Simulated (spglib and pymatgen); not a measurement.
**CaPrAl3O7 in Cmm2**

Space group Cmm2 (No. 35); a = 10.9768 Å, b = 11.1858 Å, c = 5.1839 Å, α = β = γ = 90.00°

| atom | site | symmetry | x | y | z |
|---|---|---|---|---|---|
| Ca | 4d | .m. | 0.3405 | 0.0000 | 0.5168 |
| Pr | 4e | m.. | 0.0000 | 0.1637 | 0.4914 |
| Al | 4d | .m. | 0.1459 | 0.0000 | 0.9604 |
| Al | 4e | m.. | 0.0000 | 0.3591 | 0.0418 |
| Al | 4c | ..2 | 0.2500 | 0.2500 | 0.9945 |
| O | 4d | .m. | 0.1384 | 0.0000 | 0.2976 |
| O | 4e | m.. | 0.0000 | 0.3563 | 0.7056 |
| O | 2b | mm2 | 0.0000 | 0.5000 | 0.1897 |
| O | 2a | mm2 | 0.0000 | 0.0000 | 0.8145 |
| O | 8f | 1 | 0.2114 | 0.1251 | 0.8012 |
| O | 8f | 1 | 0.1239 | 0.2840 | 0.1937 |

Q: Decompose the zone-centre vibrations into irreducible representations and say which are IR or Raman active.

A: Point group mm2, 24 atoms in the primitive cell, 72 modes. Γ = 21A1 + 13A2 + 19B1 + 19B2. Acoustic: A1 + B1 + B2. IR active: 20A1 + 18B1 + 18B2. Raman active: 20A1 + 13A2 + 18B1 + 18B2. Silent: none. (Labels as in phonopy's character tables, standard setting.)

The structure is the DFT-relaxed one (GGA, GGA+U or r2SCAN) of Materials Project entry mp-1227113. Analysis: spglib and pymatgen, 0.01 Å.
